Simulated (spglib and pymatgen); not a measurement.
Film: HoCuAs2, P4/nmm, origin choice 1 (No. 129), a = b = 3.8627 Å, c = 9.8735 Å, α = β = γ = 90.00°.

Substrate: Ge, Fd-3m, origin choice 1 (No. 227), a = b = c = 5.6749 Å, α = β = γ = 90.00°; face (110).

### Question
How well do low-index faces of HoCuAs2 match Ge (110)? Give a small common cell within about 3 % in length and 1 % in angle.

### Answer
One answer among several that fit: lattice matching after Zur and McGill, cells up to 250 Å², about 3 % in length and 1 % in angle, strain as put on the film; geometry alone, chemistry at the interface ignored.

| film face | film meshes | substrate meshes | area (Å²) | side 1 (Å) | side 2 (Å) | angle (°) | strain 1 (%) | strain 2 (%) |
|---|---|---|---|---|---|---|---|---|
| (001) | none | – | – | – | – | – | – | – |
| (100) | 6 | 10 | 227.7 | 11.35 | 20.06 | 90.0 | -2.1 | +1.6 |
| (110) | none | – | – | – | – | – | – | – |
| (101) | none | – | – | – | – | – | – | – |

Ge: Coordinates from mp-32 of the Materials Project (computed, not measured).

Structure: Materials Project mp-21364, relaxed with DFT. (spglib and pymatgen; tolerance 0.01 Å.)
